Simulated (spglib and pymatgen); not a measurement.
Space group Pnma (No. 62); a = 5.6774 Å, b = 3.3632 Å, c = 10.7623 Å, α = β = γ = 90.00°

| atom | site | symmetry | x | y | z |
|---|---|---|---|---|---|
| Er | 4c | .m. | 0.0853 | 0.2500 | 0.1375 |
| Mo | 4c | .m. | 0.0988 | 0.7500 | 0.3907 |
| C | 4c | .m. | 0.1592 | 0.2500 | 0.7531 |
| C | 4c | .m. | 0.2276 | 0.2500 | 0.4865 |

### Question
Which reflections appear in the electron diffraction pattern down [011]?

### Answer
one of each Friedel pair, out to 0.94 1/Å (kinematic intensities, thin crystal, no double diffraction; above 0.5 % of the strongest):

```tsv
hkl	g (1/Å)	d (Å)	I (%)
200	0.352	2.839	22
1 1 -1	0.358	2.794	27
1 -1 1	0.358	2.794	27
2 1 -1	0.470	2.127	5.9
2 -1 1	0.470	2.127	5.9
3 1 -1	0.613	1.630	100
3 -1 1	0.613	1.630	100
400	0.705	1.419	48
2 2 -2	0.716	1.397	0.6
2 -2 2	0.716	1.397	0.6
3 2 -2	0.817	1.224	3.3
3 -2 2	0.817	1.224	3.3
5 1 -1	0.934	1.070	0.8
5 -1 1	0.934	1.070	0.8
4 2 -2	0.941	1.063	0.9
4 -2 2	0.941	1.063	0.9
```

Structure: Materials Project mp-1188769, relaxed with DFT. Analysis: spglib and pymatgen, 0.01 Å.
